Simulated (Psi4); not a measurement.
Level of theory: SAPT0/jun-cc-pVDZ, frozen core run with Psi4.

Psi4 input:

```
molecule {
0 1
O 1.15969897 0.00670796 -0.00000000
C -0.00000133 -0.00000005 0.00000000
O -1.15969764 -0.00670791 0.00000000
--
0 1
C 1.31287641 -3.11661859 -1.03282726
O 0.04147247 -2.57224776 -0.70772223
H 2.05328055 -2.35863457 -0.78135567
H 1.53541726 -4.02100461 -0.45570992
H 1.40365741 -3.34669199 -2.10022404
H -0.63582479 -3.22176325 -0.91995450
units angstrom
symmetry c1
no_reorient
no_com
}
set basis jun-cc-pvdz
set scf_type df
set freeze_core true
energy('sapt0')
```

Part of the output:

```
    SAPT Results
  --------------------------------------------------------------------------------------------------------
    Electrostatics                -10.50703573 [mEh]      -6.59326446 [kcal/mol]     -27.58621851 [kJ/mol]
      Elst10,r                    -10.50703573 [mEh]      -6.59326446 [kcal/mol]     -27.58621851 [kJ/mol]

    Exchange                        9.58799177 [mEh]       6.01655567 [kcal/mol]      25.17326894 [kJ/mol]
      Exch10                        9.58799177 [mEh]       6.01655567 [kcal/mol]      25.17326894 [kJ/mol]
      Exch10(S^2)                   9.55080506 [mEh]       5.99322065 [kcal/mol]      25.07563522 [kJ/mol]

    Induction                      -1.60797319 [mEh]      -1.00901841 [kcal/mol]      -4.22173302 [kJ/mol]
      Ind20,r                      -4.29858311 [mEh]      -2.69740162 [kcal/mol]     -11.28592839 [kJ/mol]
      Exch-Ind20,r                  3.18847657 [mEh]       2.00079925 [kcal/mol]       8.37134408 [kJ/mol]
      delta HF,r (2)               -0.49786665 [mEh]      -0.31241604 [kcal/mol]      -1.30714871 [kJ/mol]

    Dispersion                     -3.30491096 [mEh]      -2.07386293 [kcal/mol]      -8.67704252 [kJ/mol]
      Disp20                       -3.90656402 [mEh]      -2.45140593 [kcal/mol]     -10.25668241 [kJ/mol]
      Exch-Disp20                   0.60165306 [mEh]       0.37754300 [kcal/mol]       1.57963989 [kJ/mol]
      Disp20 (SS)                  -1.95328201 [mEh]      -1.22570296 [kcal/mol]      -5.12834120 [kJ/mol]
      Disp20 (OS)                  -1.95328201 [mEh]      -1.22570296 [kcal/mol]      -5.12834120 [kJ/mol]
      Exch-Disp20 (SS)              0.32018939 [mEh]       0.20092187 [kcal/mol]       0.84065712 [kJ/mol]
      Exch-Disp20 (OS)              0.28146367 [mEh]       0.17662112 [kcal/mol]       0.73898277 [kJ/mol]

  Total HF                         -2.52701714 [mEh]      -1.58572720 [kcal/mol]      -6.63468259 [kJ/mol]
  Total SAPT0                      -5.83192810 [mEh]      -3.65959013 [kcal/mol]     -15.31172511 [kJ/mol]
```
